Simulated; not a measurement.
System: InSe/InSe/InSe (GaSe type multilayer).

The cell holds 12 atoms: 6 In and 6 Se. Cell: a = 3.955 Å, b = 3.955 Å, c = 66.500 Å, α = 90.0°, β = 90.0°, γ = 120.0°. Regions: layer 1 (InSe), 4 atoms (2 In and 2 Se); layer 2 (InSe), 4 atoms (2 In and 2 Se); layer 3 (InSe), 4 atoms (2 In and 2 Se). Vacuum lies along c.

```xyz
12
Lattice="3.9546 0.0000 0.0000 -1.9773 3.4248 0.0000 0.0000 0.0000 66.5000" Properties=species:S:1:pos:R:3
In    0.0000    2.2832   26.4699
In    0.0000    2.2832   23.7180
Se    1.9773    1.1416   27.7633
Se    1.9773    1.1416   22.4206
In    1.9773    1.1416   34.6248
In    1.9773    1.1416   31.8752
Se    0.0000    2.2832   35.9171
Se    0.0000    2.2832   30.5829
In    0.0000    2.2832   42.7820
In    0.0000    2.2832   40.0301
Se    1.9773    1.1416   44.0794
Se    1.9773    1.1416   38.7367
```

The structure was relaxed with PBEsol-D3(BJ). In the band run's own cell and settings the largest force is 0.06 eV/Å. The runs that relaxed it are not among those shown. PAW set soft_2, made with PBE.

Gaps computed with an electronic-structure code without a self-energy: PBEsol 0.91 eV and PBEsol+SOC 0.89 eV.

**Question.** Estimate the G0W0@PBEsol gap with 6×6×1 mesh, 1197 empty bands, screening to 70 eV, default PAW files.

About 1.53 eV: on its mesh the run moves the gap from 0.99 eV by +0.62 eV, and the mesh misses the edges by 0.08 eV. Bands and cutoff are finite, so the gap is not at the basis limit. The miss can reach some tenths of an eV and take either sign; the mesh is an error of its own. The mesh in the plane is coarse for a sheet; gap and any exciton binding can still move on denser ones. The many-body steps are scalar-relativistic: spin-orbit coupling is not in them.

Wall times in the study that this comes from, which may hold more runs than are used here (InSe, 12 atoms, k-mesh 6×6×1, cutoff 420 eV), all on 1 × NVIDIA H100 80GB HBM3 (shared by up to 6 runs) with 3 threads of AMD EPYC 7R13 (Zen 3), shared host:

| run | level | empty bands | screening cutoff | frequencies | wall time |
| --- | --- | --- | --- | --- | --- |
| SCF and bands | PBEsol | – | – | – | 13 s |
| G0W0 | PBEsol | 1197 | 70 eV | contour deformation | 3.9 min |
| SCF and bands | PBEsol, spin-orbit | – | – | – | 15 s |

[Paths, hosts, dates, memory and timing lines, banners, echoed tables and standing remarks are left out of the program output.]

[Logs are printed without paths, hosts, clocks, repeated set-up lines and the standing remarks that a program may print on its own settings, such as how far it seeks lower states.]

[Runs of the session that timed out or met a known fault of the program may be left out.]

[Cells called generated may have been cut or substituted from an entry of the Crystallography Open Database or the Materials Project.]

[Hosts, paths, dates, database ids (printed as entryN), source tags and the programs' standing remarks are cut or masked in the printed files.]
